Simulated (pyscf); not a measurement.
Structures and frequencies: ωB97X-D3(BJ)/def2-SVP in PySCF.

### Question
Estimate the classical barrier height and the reaction energy of `[SiH3][I]` + `[IH]` → `[I][SiH2][I]` + `[H][H]` at ωB97M-D3(BJ)/def2-TZVP. The step runs on the singlet surface, breaks H–Si, H–I and forms I–Si, H–H; take the separated reactants as zero.

### Answer
ΔE‡ = 172.0 kJ/mol, ΔE = -55.4 kJ/mol. Zero-point energy shifts the barrier by +3.6 kJ/mol. It is a four-centre exchange, with an imaginary mode of 973i cm⁻¹. One saddle was located; it need not be the lowest between these sides. Elements past Kr carry the def2 core potentials, without spin-orbit coupling.
